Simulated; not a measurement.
Bond stretch in C3H6, SMILES C=CC. The C1–C5 bond (C1 also carries H, H, H; C5 carries C, H) is stretched with both fragments frozen at the PBE0/def2-TZVP optimised geometry.

- RCCSD(T) = CCSD(T) on RHF/cc-pVTZ, frozen core run with an electronic-structure code
- RCCSD = CCSD on RHF/cc-pVTZ, frozen core
- CASSCF(2,2)/cc-pVTZ
- RHF/cc-pVTZ

Energies are in kcal/mol, each relative to the lowest point of its own curve near equilibrium.

| R / Å | RCCSD(T) | RCCSD | CASSCF(2,2) | RHF |
|---|---|---|---|---|
| 1.19 | 61.1 | 61.0 | 66.6 | 62.6 |
| 1.26 | 31.9 | 31.7 | 35.7 | 32.5 |
| 1.35 | 10.5 | 10.4 | 12.7 | 10.6 |
| 1.42 | 2.6 | 2.5 | (withheld) | 2.6 |
| 1.44 | 1.4 | 1.4 | 2.2 | 1.4 |
| 1.49 | 0.0 | 0.0 | (withheld) | 0.0 |
| 1.54 | 0.4 | 0.5 | 0.0 | 0.6 |
| 1.59 | 2.3 | 2.5 | 1.3 | 2.8 |
| 1.62 | 4.0 | 4.2 | (withheld) | 4.6 |
| 1.73 | 12.5 | 13.1 | 10.2 | 14.1 |
| 1.85 | 24.3 | 25.2 | 21.0 | 27.4 |
| 2.02 | 42.3 | 43.9 | 37.6 | 48.2 |
| 2.25 | 65.0 | 67.9 | 58.4 | 75.8 |
| 2.45 | 81.3 | 85.9 | 73.0 | 97.6 |
| 2.68 | 95.6 | 102.5 | 85.3 | (withheld) |
| 2.97 | — | — | 94.8 | 142.5 |
| 3.24 | — | — | 99.4 | 159.9 |
| 3.63 | — | — | 102.2 | (withheld) |
| 4.07 | — | — | 103.2 | 195.8 |
| 4.45 | — | — | 103.4 | 206.4 |
| 5.25 | — | — | 103.5 | (withheld) |

### Question
Some entries are withheld; supply them.

### Answer

- 1.42, CASSCF(2,2): 3.7
- 1.49, CASSCF(2,2): 0.2
- 1.62, CASSCF(2,2): 2.7
- 2.68, RHF: 119.6
- 3.63, RHF: 179.5
- 5.25, RHF: 221.5

Dashes: no converged value, or the column stops at the first point that the program doubted or that broke a chosen test of continuity, which isn't proof of a fault.

The restricted form behind RHF keeps the bonding electrons paired and can't separate into open-shell fragments.
